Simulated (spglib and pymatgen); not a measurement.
GdNi₂ in Fd-3m

Space group Fd-3m, origin choice 1 (No. 227); a = b = c = 7.146 Å, α = β = γ = 90.00°

| atom | site | symmetry | x | y | z |
|---|---|---|---|---|---|
| Gd | 8a | -43m | 0.0000 | 0.0000 | 0.0000 |
| Ni | 16d | .-3m | 0.6250 | 0.6250 | 0.6250 |

### Question
Do the factor-group analysis of the Γ-point phonons.

### Answer
Point group m-3m, 6 atoms in the primitive cell, 18 modes. Γ = T2g + A2u + Eu + 3T1u + T2u. Acoustic: T1u. IR active: 2T1u. Raman active: T2g. Silent: A2u + Eu + T2u. (Labels as in phonopy's character tables, standard setting.)

### Question
Which tensor components does the point group allow?

### Answer
```
Quantity                                                                               Result
------------------------  -------------------------------------------------------------------
Point group                                                                              m-3m
Centre of inversion                                                                       yes
Chiral (Sohncke) group                                                                     no
Spontaneous polarisation                                                            forbidden
Dielectric tensor                                       1 independent; non-zero ε11, ε22, ε33
Piezoelectric tensor                                                                 all zero
Elastic tensor            3 independent; non-zero C11, C12, C13, C22, C23, C33, C44, C55, C66
```

(Cartesian frame: a along x, b in the xy plane; Voigt indices.)

The structure is the DFT-relaxed one (GGA, GGA+U or r2SCAN) of Materials Project entry mp-543019. (spglib and pymatgen; tolerance 0.01 Å.)
